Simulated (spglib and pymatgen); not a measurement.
**Ag₅(PbO₃)₂: a form to analyse**

Space group P31m (No. 157); a = b = 6.066 Å, c = 6.529 Å, α = β = 90.00°, γ = 120.00°

```csv
atom,site,symmetry,x,y,z
Ag,3c,..m,0.4991,0.4991,0.5215
Ag,1a,3.m,0.0000,0.0000,0.2738
Ag,1a,3.m,0.0000,0.0000,0.7377
Pb,2b,3..,0.3333,0.6667,0.0203
O,3c,..m,0.3782,0.3782,0.2127
O,3c,..m,0.6239,0.6239,0.8291
```

Task: List the spots of the zero-order Laue zone for the beam along [111].

Result: one of each Friedel pair, out to 0.73 1/Å (kinematic intensities, thin crystal, no double diffraction; above 0.5 % of the strongest):

```json
[
 {"hkl": "1 -1 0", "g (1/Å)": "0.190", "d (Å)": "5.253", "I (%)": "3.7"},
 {"hkl": "1 0 -1", "g (1/Å)": "0.244", "d (Å)": "4.093", "I (%)": "4.0"},
 {"hkl": "0 1 -1", "g (1/Å)": "0.244", "d (Å)": "4.093", "I (%)": "4.0"},
 {"hkl": "2 -1 -1", "g (1/Å)": "0.364", "d (Å)": "2.751", "I (%)": "100"},
 {"hkl": "1 -2 1", "g (1/Å)": "0.364", "d (Å)": "2.751", "I (%)": "100"},
 {"hkl": "2 -2 0", "g (1/Å)": "0.381", "d (Å)": "2.627", "I (%)": "79"},
 {"hkl": "1 1 -2", "g (1/Å)": "0.450", "d (Å)": "2.222", "I (%)": "1.1"},
 {"hkl": "2 0 -2", "g (1/Å)": "0.489", "d (Å)": "2.046", "I (%)": "2.3"},
 {"hkl": "0 2 -2", "g (1/Å)": "0.489", "d (Å)": "2.046", "I (%)": "2.3"},
 {"hkl": "3 -2 -1", "g (1/Å)": "0.526", "d (Å)": "1.900", "I (%)": "3.8"},
 {"hkl": "2 -3 1", "g (1/Å)": "0.526", "d (Å)": "1.900", "I (%)": "3.8"},
 {"hkl": "3 -3 0", "g (1/Å)": "0.571", "d (Å)": "1.751", "I (%)": "65"},
 {"hkl": "3 -1 -2", "g (1/Å)": "0.589", "d (Å)": "1.696", "I (%)": "53"},
 {"hkl": "1 -3 2", "g (1/Å)": "0.589", "d (Å)": "1.696", "I (%)": "53"},
 {"hkl": "4 -2 -2", "g (1/Å)": "0.727", "d (Å)": "1.375", "I (%)": "21"},
 {"hkl": "2 -4 2", "g (1/Å)": "0.727", "d (Å)": "1.375", "I (%)": "21"}
]
```

The structure is the DFT-relaxed one (GGA, GGA+U or r2SCAN) of Materials Project entry mp-555565. Analysis: spglib and pymatgen, 0.01 Å.
